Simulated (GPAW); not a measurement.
GPAW 25.7.0, DFT, PBE, plane waves, PAW datasets of gpaw-data 1.0.1: TaAs, atoms displaced (from the phase in space group 109, mp-1936), 4 atoms. Basis and mesh were picked for this test and aren't claimed converged.

- cell: 6.35, 6.35, 6.35 Å; 148.6, 148.6, 45.1°
- distance to the nearest atom: 2.57 to 2.59 Å
- task: scf
- mode.name: pw
- mode.ecut: 350 eV
- xc: PBE
- k mesh: 4×4×6
- kpts.gamma: true
- occupations.name: fermi-dirac
- occupations.width: 0.02 eV
- convergence.density (electrons an electron): 1e-05
- maxiter: 150
- parallel.kpt: 2
- parallel.band: 1
- parallel.domain: 1
- parallel.sl_auto: false
- parallel.augment_grids: true
- eigensolver.name: dav (default)
- eigensolver.niter: 2 (default)
- mixer.method: separate (default)
- convergence.eigenstates (eV² an electron): 4e-08 (default)
- convergence.energy (eV an electron): 0.0005 (default)
- k-points after symmetry: 52
- bands: 26
- electrons: 36
- plane waves: 1069
- coarse grid: 28*28*28
- symmetry operations: 1

Settings of this run: mixer.beta = 0.1, mixer.nmaxold = 1, mixer.weight = 50, mixer.backend = pulay; 2 ranks.

| iteration | energy (eV) | log10 change of eigenstates | log10 change of density |
|---|---|---|---|
| 2 | -31.287239 | -1.59 | -1.26 |
| 3 | -31.200634 | -2.37 | -1.31 |
| 4 | -31.155316 | -2.54 | -1.36 |
| 5 | -31.133310 | -2.75 | -1.41 |
| 6 | -31.123374 | -3.00 | -1.47 |
| 7 | -31.119537 | -3.28 | -1.52 |
| 8 | -31.118715 | -3.56 | -1.57 |
| 9 | -31.119328 | -3.83 | -1.62 |
| 10 | -31.120567 | -4.09 | -1.67 |
| 11 | -31.122022 | -4.32 | -1.72 |
| 12 | -31.123489 | -4.53 | -1.77 |
| 13 | -31.124869 | -4.71 | -1.81 |
| 14 | -31.126119 | -4.87 | -1.86 |
| 15 | -31.127225 | -5.01 | -1.91 |
| … | … | … | … |
| 43 | -31.133379 | -7.79 | -3.19 |
| 44 | -31.133385 | -7.89 | -3.23 |
| 45 | -31.133389 | -7.98 | -3.28 |
| 46 | -31.133393 | -8.08 | -3.32 |
| 47 | -31.133396 | -8.18 | -3.37 |
| 48 | -31.133398 | -8.28 | -3.41 |
| 49 | -31.133400 | -8.37 | -3.46 |
| 50 | -31.133402 | -8.47 | -3.50 |
| … | … | … | … |
| 77 | -31.133409 | -10.95 | -4.70 |
| 78 | -31.133409 | -11.04 | -4.75 |
| 79 | -31.133409 | -11.13 | -4.79 |
| 80 | -31.133409 | -11.22 | -4.83 |
| 81 | -31.133409 | -11.31 | -4.88 |
| 82 | -31.133409 | -11.39 | -4.92 |
| 83 | -31.133409 | -11.48 | -4.97 |
| 84 | -31.133409 | -11.57 | -5.01 |

It converged after 84 SCF iterations.

Which change of one setting makes this cycle converge in far fewer steps?

Several could match; the one computed here: mixer.nmaxold = 10 (15 SCF iterations), all else kept. The first change moves the result by: energy under 0.001 meV/atom, forces (largest component) 0.50 meV/Å. Counts are of single runs.
